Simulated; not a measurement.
C2H7BrClNOSi (SMILES CN(C)[Si](O)(Cl)Br), singlet, geometry from GFN2-xTB, atoms displaced at random by about 0.03 Å a coordinate; R2SCAN/STO-3G, gradient.

The program was given this input:
Input for the program:
```yaml
crystal:
  periodic: [false, false, false]
  atoms:
    - {symbol: C, position_ang: [-2.02060760, -1.18689667, -1.28056734]}
    - {symbol: N, position_ang: [-1.15489866, -0.11247623, -1.27442411]}
    - {symbol: C, position_ang: [-1.77630199, 1.17909548, -1.62981052]}
    - {symbol: Si, position_ang: [0.35203792, -0.17925953, -0.36714128]}
    - {symbol: O, position_ang: [1.04562191, -1.64519023, -0.55614091]}
    - {symbol: Cl, position_ang: [1.60096136, 1.32116262, -0.91085217]}
    - {symbol: Br, position_ang: [0.08346305, -0.15034599, 1.77128599]}
    - {symbol: H, position_ang: [-2.55050908, -1.28345308, -2.27120482]}
    - {symbol: H, position_ang: [-1.57390868, -2.11958472, -1.06921894]}
    - {symbol: H, position_ang: [-2.83496570, -1.00896219, -0.56053696]}
    - {symbol: H, position_ang: [-2.50225498, 1.45037125, -0.85499310]}
    - {symbol: H, position_ang: [-1.02671340, 1.99688887, -1.61227759]}
    - {symbol: H, position_ang: [-2.20690015, 1.10566574, -2.63005615]}
    - {symbol: H, position_ang: [1.41736613, -1.90856985, -1.36719380]}
basis:
  gaussian:
    orbitals: STO-3G
hamiltonian:
  xc: r2scan
output: {forces: true}
```

What the program printed (banner, timings and long lists left out):

```
Functional definition: r2SCAN
758 factors; integrals over basis functions are off by at most 3.6e-5 eV
mean field evaluation 1: about -95102.4203 eV, gradient 3.3e1 eV
mean field evaluation 2: about -95101.2683 eV, gradient 4.0e1 eV
mean field evaluation 4: about -95106.3240 eV, gradient 1.6e0 eV
mean field evaluation 8: about -95106.2375 eV, gradient 1.1e-1 eV
mean field -95106.23758637 eV, -3495.0897659758 hartree, gradient 1.6e-5 eV, S^2 0.000000; 0 other end points of the search recorded, 0 dependent functions left out
the calculation of the forces begins
reference -95106.23759307 eV, -3495.0897662221 hartree; 50, 50 occupied and 13, 13 virtual orbitals, 758 factors
Total energy: -95106.23759307 eV, -3495.0897662221 hartree
Atom 0 at    -2.020608    -1.186897    -1.280567 Å, force    -4.566967    -0.998814    -1.129632 eV/Å
Atom 1 at    -1.154899    -0.112476    -1.274424 Å, force     4.824400     3.376971    -0.172172 eV/Å
Atom 2 at    -1.776302     1.179095    -1.629811 Å, force     0.993031     0.278980     0.799805 eV/Å
Atom 3 at     0.352038    -0.179260    -0.367141 Å, force    -1.848038    -1.587219    -1.164661 eV/Å
Atom 4 at     1.045622    -1.645190    -0.556141 Å, force    -1.569411    -0.010995     4.801790 eV/Å
Atom 5 at     1.600961     1.321163    -0.910852 Å, force     1.124980     1.822047    -0.823684 eV/Å
Atom 6 at     0.083463    -0.150346     1.771286 Å, force    -0.296591     0.152052     1.609737 eV/Å
Atom 7 at    -2.550509    -1.283453    -2.271205 Å, force     0.439331    -0.050896     0.421001 eV/Å
Atom 8 at    -1.573909    -2.119585    -1.069219 Å, force     1.185856    -1.746899     0.531586 eV/Å
Atom 9 at    -2.834966    -1.008962    -0.560537 Å, force    -0.546961    -0.485885     0.447597 eV/Å
Atom 10 at    -2.502255     1.450371    -0.854993 Å, force    -0.946093     0.178478    -0.108087 eV/Å
Atom 11 at    -1.026713     1.996889    -1.612278 Å, force     0.068138    -0.377139    -0.252541 eV/Å
Atom 12 at    -2.206900     1.105666    -2.630056 Å, force    -0.581627     0.163721    -0.329574 eV/Å
Atom 13 at     1.417366    -1.908570    -1.367194 Å, force     1.719952    -0.714402    -4.631165 eV/Å
Dipole moment:    -0.296517    -0.271971    -0.459419 e Å
```
